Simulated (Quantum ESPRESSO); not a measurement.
# Quantum ESPRESSO run on Hf2N2O (P1, 30 atoms in the cell): self-consistent single point

Method: PBEsol, GBRV 1.5 ultrasoft (PBESOL) pseudopotentials (plane waves; Quantum ESPRESSO).

Input:

```fortran
&CONTROL
    calculation = 'scf',
    outdir = './tmp/',
    pseudo_dir = './',
    tprnfor = .true.,
    tstress = .true.,
/
&SYSTEM
    ibrav = 0,
    nat = 30,
    ntyp = 3,
    ecutwfc = 40,
    ecutrho = 320,
    occupations = 'fixed',
    nbnd = 124,
/
&ELECTRONS
    conv_thr = 1.0e-11,
    mixing_beta = 0.5,
/
ATOMIC_SPECIES
Hf   178.4900  hf_pbesol_v1.uspp.F.UPF
N     14.0070  n_pbesol_v1.2.uspp.F.UPF
O     15.9990  o_pbesol_v1.2.uspp.F.UPF
ATOMIC_POSITIONS {crystal}
Hf    0.8182210000    0.5104400000    0.9936380000
Hf    0.4594110000    0.5085100000    0.8823120000
Hf    0.8316240000    0.0277760000    0.7792260000
Hf    0.1737350000   -0.0144340000    0.7190800000
Hf    0.5074530000    0.5071700000    0.6159770000
Hf    0.8594680000    0.4917530000    0.5623580000
Hf    0.1144130000   -0.0111470000    0.4279370000
Hf    0.4824290000   -0.0041710000    0.3796150000
Hf    0.8169370000    0.4845090000    0.2782550000
Hf    0.1800970000    0.4922180000    0.2214150000
Hf    0.5585240000    0.0260790000    0.1194390000
Hf    0.1920070000   -0.0060810000    0.0155200000
N     0.6835810000    0.5156300000    0.8193990000
N     0.3503440000    0.5134750000    0.7141950000
N     0.9971270000    0.5148120000    0.7317440000
N     0.7059760000   -0.0038640000    0.6240720000
N     0.2979640000    0.5044140000    0.3740170000
N     0.9531840000    0.4868840000    0.4342770000
N     0.0176120000   -0.0092930000    0.2722580000
N     0.6403020000    0.0094170000    0.2822750000
N     0.3177310000   -0.0312570000    0.1791880000
N     0.0623430000    0.4907550000    0.0716040000
N     0.7167720000    0.4894030000    0.1320270000
N     0.3815350000    0.4943140000    0.0249290000
O     0.6242210000    0.0001370000    0.9667200000
O     0.2837000000   -0.0222330000    0.8657660000
O     0.9328900000    0.0180490000    0.9287420000
O     0.0397230000   -0.0082300000    0.5761120000
O     0.3792460000    0.0200330000    0.5426400000
O     0.6214310000    0.5049340000    0.4652630000
K_POINTS {automatic}
2 4 1  0 0 0
CELL_PARAMETERS {angstrom}
   8.1097900000     0.0000000000     0.0000000000
   0.0000000000     3.2658400000     0.0000000000
  -2.0638010000     0.0000000000    13.6325680000
```

The program printed (abridged):

```
     G-vector sticks info
     --------------------
     sticks:   dense  smooth     PW     G-vecs:    dense   smooth      PW
     Sum        2413    1209    357               235567    83335   13383

     bravais-lattice index     =            0
     lattice parameter (alat)  =      15.3253  a.u.
     unit-cell volume          =    2436.5694 (a.u.)^3
     number of atoms/cell      =           30
     number of atomic types    =            3
     number of electrons       =       240.00
     number of Kohn-Sham states=          124
     kinetic-energy cutoff     =      40.0000  Ry
     charge density cutoff     =     320.0000  Ry
     scf convergence threshold =      1.0E-11
     mixing beta               =       0.5000
     number of iterations used =            8  plain     mixing
     Exchange-correlation= SLA  PW   PSX  PSC
                           (   1   4  10   8   0   0   0)

     crystal axes: (cart. coord. in units of alat)
               a(1) = (   1.000000   0.000000   0.000000 )
               a(2) = (   0.000000   0.402703   0.000000 )
               a(3) = (  -0.254483   0.000000   1.681001 )

     reciprocal axes: (cart. coord. in units 2 pi/alat)
               b(1) = (  1.000000 -0.000000  0.151388 )
               b(2) = (  0.000000  2.483217 -0.000000 )
               b(3) = (  0.000000  0.000000  0.594884 )

     ./hf_pbesol_v1.uspp.F.UPF
     Pseudo is Ultrasoft + core correction, Zval = 12.0
     Using radial grid of  921 points,  8 beta functions with:
     Q(r) pseudized with  6 coefficients,  rinner =    1.200   1.200   1.200
                                                       1.200   1.200   1.200
                                                       1.200

     ./n_pbesol_v1.2.uspp.F.UPF
     Pseudo is Ultrasoft + core correction, Zval =  5.0
     Using radial grid of  729 points,  4 beta functions with:
   [... lines left out ...]
   [... 19 lines left out ...]
        26        O      tau(  26) = (   0.0633776  -0.0089533   1.4553538  )
        27        O      tau(  27) = (   0.6965413   0.0072684   1.5612166  )
        28        O      tau(  28) = (  -0.1068875  -0.0033142   0.9684451  )
        29        O      tau(  29) = (   0.2411535   0.0080674   0.9121786  )
        30        O      tau(  30) = (   0.5030296   0.2033386   0.7821077  )

     number of k points=     6
                       cart. coord. in units 2pi/alat
        k(    1) = (   0.0000000   0.0000000   0.0000000), wk =   0.2500000
        k(    2) = (   0.0000000   0.6208043   0.0000000), wk =   0.5000000
        k(    3) = (   0.0000000  -1.2416086   0.0000000), wk =   0.2500000
        k(    4) = (  -0.5000000   0.0000000  -0.0756938), wk =   0.2500000
        k(    5) = (  -0.5000000   0.6208043  -0.0756938), wk =   0.5000000
        k(    6) = (  -0.5000000  -1.2416086  -0.0756938), wk =   0.2500000

     Dense  grid:   235567 G-vectors     FFT dimensions: (  90,  36, 150)

     Smooth grid:    83335 G-vectors     FFT dimensions: (  64,  25, 108)

     Initial potential from superposition of free atoms

     starting charge     215.9999, renormalised to     240.0000

     negative rho (up, down):  1.431E+00 0.000E+00
     Self-consistent Calculation

     iteration #  1     ecut=    40.00 Ry     beta= 0.50
     Davidson diagonalization with overlap
     ethr =  1.00E-02,  avg # of iterations =  2.0

     negative rho (up, down):  1.344E+00 0.000E+00

     total energy              =   -2335.63791309 Ry
     estimated scf accuracy    <      21.63161644 Ry

     iteration #  2     ecut=    40.00 Ry     beta= 0.50
     Davidson diagonalization with overlap
     ethr =  9.01E-03,  avg # of iterations =  8.2

     negative rho (up, down):  1.341E+00 0.000E+00

     total energy              =   -2329.81529322 Ry
     estimated scf accuracy    <      46.11569594 Ry

     iteration #  3     ecut=    40.00 Ry     beta= 0.50
     Davidson diagonalization with overlap
     ethr =  9.01E-03,  avg # of iterations =  8.2

     negative rho (up, down):  1.336E+00 0.000E+00

     total energy              =   -2322.29642250 Ry
     estimated scf accuracy    <     453.99548360 Ry

   [... 21 blocks of this kind left out ...]

     iteration # 25     ecut=    40.00 Ry     beta= 0.50
     Davidson diagonalization with overlap
     ethr =  1.00E-13,  avg # of iterations =  1.0

     negative rho (up, down):  1.368E+00 0.000E+00

     total energy              =   -2340.92067528 Ry
     estimated scf accuracy    <          1.1E-11 Ry

     iteration # 26     ecut=    40.00 Ry     beta= 0.50
     Davidson diagonalization with overlap
     ethr =  1.00E-13,  avg # of iterations =  1.0

     negative rho (up, down):  1.368E+00 0.000E+00
     End of self-consistent calculation

          k = 0.0000 0.0000 0.0000 ( 10389 PWs)   bands (ev):

   -48.6757 -48.5929 -48.2647 -48.2516 -48.2256 -48.1742 -48.0362 -48.0079
   -47.8501 -47.8246 -47.5651 -47.0816 -17.6612 -17.4994 -17.3744 -17.3448
   -17.3121 -17.2834 -17.2255 -17.1493 -17.1402 -17.0870 -17.0614 -16.9521
   -16.9295 -16.8912 -16.8747 -16.8686 -16.8375 -16.7726 -16.7494 -16.7336
   -16.7261 -16.6982 -16.6751 -16.6567 -16.6189 -16.5796 -16.5555 -16.5360
   -16.3534 -16.3508 -16.3415 -16.2409 -16.1838 -15.9203 -15.9099 -15.6517
    -6.0495  -5.6059  -5.1889  -5.0166  -4.5152  -4.1946  -0.9314  -0.7955
    -0.1721   0.0139   0.1474   0.3087   0.4012   0.6580   0.7627   0.7839
     1.1139   1.4367   6.5999   6.8912   7.2389   7.4784   7.5586   7.6795
     7.7735   7.8942   7.9971   8.2114   8.2914   8.3596   8.4677   8.5902
     8.7940   8.8134   8.9019   8.9874   9.2494   9.2810   9.3556   9.4283
     9.4746   9.5374   9.5699   9.7303   9.8394   9.9401  10.1075  10.1307
    10.1715  10.4096  10.5792  10.6367  10.9837  11.0265  11.2920  11.3660
    11.3808  11.4977  11.5538  11.5760  11.7283  11.8740  11.9970  12.0219
    12.1370  12.2605  12.3077  12.6459  12.9039  12.9908  13.0909  13.2547
    14.1726  14.7852  15.0149  15.2371

          k = 0.0000 0.6208 0.0000 ( 10410 PWs)   bands (ev):

   -48.6676 -48.5850 -48.2563 -48.2446 -48.2178 -48.1667 -48.0286 -48.0002
   -47.8424 -47.8171 -47.5573 -47.0737 -17.6530 -17.6045 -17.5629 -17.4159
   -17.2849 -17.2315 -17.1835 -17.1542 -17.1252 -17.0965 -17.0615 -17.0315
   -16.9712 -16.9536 -16.9262 -16.9107 -16.9041 -16.8618 -16.8396 -16.8133
   -16.7430 -16.7353 -16.7272 -16.6963 -16.6711 -16.6465 -16.6042 -16.5792
   -16.5621 -16.5319 -16.3807 -16.3319 -16.2217 -15.9024 -15.8936 -15.8596
    -5.6759  -5.5103  -5.2847  -4.9722  -4.3607  -4.1334  -0.3416  -0.2212
     0.1735   0.2202   0.2381   0.5092   0.5308   0.6208   0.6892   0.7485
     0.9618   1.2658   6.9234   7.0320   7.1075   7.3264   7.4501   7.6450
     7.8089   7.9341   8.1352   8.1568   8.2569   8.3913   8.4817   8.5317
     8.6838   8.8770   8.9772   9.0264   9.1351   9.1990   9.3461   9.4883
   [... lines left out ...]
     highest occupied, lowest unoccupied level (ev):    13.2905   14.1726
!    total energy              =   -2340.92067528 Ry
   [... lines left out ...]

     negative rho (up, down):  1.368E+00 0.000E+00

     Forces acting on atoms (cartesian axes, Ry/au):

     atom    1 type  1   force =     0.03962572   -0.00269270    0.00909399
     atom    2 type  1   force =    -0.01645870   -0.02024954   -0.02720888
     atom    3 type  1   force =    -0.09184809   -0.00629852   -0.02740257
     atom    4 type  1   force =     0.07969769    0.00837385   -0.05910390
     atom    5 type  1   force =     0.01526554    0.00502986   -0.04209185
     atom    6 type  1   force =    -0.00732874    0.00698772    0.01917499
   [... 19 lines left out ...]
     atom   26 type  3   force =     0.00271972    0.03490407    0.03207231
     atom   27 type  3   force =     0.01828813   -0.01847939    0.00889221
     atom   28 type  3   force =    -0.00355498    0.00200813    0.00830795
     atom   29 type  3   force =    -0.00539667   -0.01896277   -0.01613855
     atom   30 type  3   force =    -0.01093973   -0.00055377   -0.00717179

     Total force =     0.320477     Total SCF correction =     0.000003

     negative rho (up, down):  1.368E+00 0.000E+00
          total   stress  (Ry/bohr**3)                   (kbar)     P=      -49.32
  -0.00029060   0.00008737  -0.00010284          -42.75       12.85      -15.13
   0.00008737  -0.00037306   0.00002564           12.85      -54.88        3.77
  -0.00010284   0.00002564  -0.00034213          -15.13        3.77      -50.33

   JOB DONE.
```

The run converged in 26 iterations.

The starting cell comes from a database of computed structures (which also holds hypothetical and non-ambient phases and stackings), without a prior relaxation at this level. Its atoms were displaced at random from the sites of space group no. 6. Spin-orbit coupling is off. With a pressure of about -5 GPa the cell is away from its equilibrium volume at this level. Forces in this geometry exceed 1 eV/Å.

Cost on one core of a shared machine: roughly 10 min.
